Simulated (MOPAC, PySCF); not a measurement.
C10H12Si, SMILES `C=C/C(=C\[SiH3])c1ccccc1` (C–C–C–C torsion -167°, C–C–C–C torsion -127°), neutral singlet in the gas phase. 

Cartesian coordinates (Å):
```xyz
23

C      1.3542    -2.0029     1.0670
C      1.7052    -0.7851     0.6242
C      0.8221     0.1975    -0.0226
C      1.3309     1.2878    -0.6547
Si     3.1403     1.7414    -0.8422
C     -0.6521    -0.0280     0.0091
C     -1.3259    -0.2508     1.2230
C     -2.7116    -0.4149     1.2491
C     -3.4483    -0.3714     0.0617
C     -2.7893    -0.1570    -1.1516
C     -1.4039     0.0156    -1.1767
H      2.0956    -2.6695     1.5140
H      0.3300    -2.3743     0.9883
H      2.7552    -0.4869     0.7206
H      0.6056     1.9779    -1.1015
H      3.2301     3.0207    -1.6029
H      3.8057     1.9309     0.4829
H      3.9098     0.6942    -1.5797
H     -0.7566    -0.2780     2.1541
H     -3.2200    -0.5743     2.2032
H     -4.5325    -0.5054     0.0825
H     -3.3561    -0.1280    -2.0854
H     -0.8883     0.1731    -2.1265
```
Charge 0, spin multiplicity 1.

All levels are single points at this geometry (B3LYP-D3(BJ)/def2-SVP); Pople sets use spherical d functions. Orbital energies aren't observables, and empty levels follow the basis.

AM1 in MOPAC gives gap (eV) = 8.96.

Question: Estimate the gap (eV) from each of these levels: B3LYP-D3(BJ)/def2-TZVP in PySCF; B3LYP/3-21G in PySCF; B3LYP/6-311+G** in PySCF; B3LYP/6-31G* in PySCF; B3LYP/LANL2DZ in PySCF; BP86/6-31G* in PySCF; PBE/6-31G* in PySCF; HF/3-21G in PySCF; HF/6-31G* in PySCF; HF/STO-3G in PySCF; PM3 in MOPAC; PM6 in MOPAC.

Answer: 
```tsv
level	gap (eV)
B3LYP-D3(BJ)/def2-TZVP in PySCF	4.78
B3LYP/3-21G in PySCF	5.02
B3LYP/6-311+G** in PySCF	4.77
B3LYP/6-31G* in PySCF	4.89
B3LYP/LANL2DZ in PySCF	4.91
BP86/6-31G* in PySCF	3.45
PBE/6-31G* in PySCF	3.45
HF/3-21G in PySCF	10.86
HF/6-31G* in PySCF	10.76
HF/STO-3G in PySCF	12.57
PM3 in MOPAC	8.83
PM6 in MOPAC	8.84
```
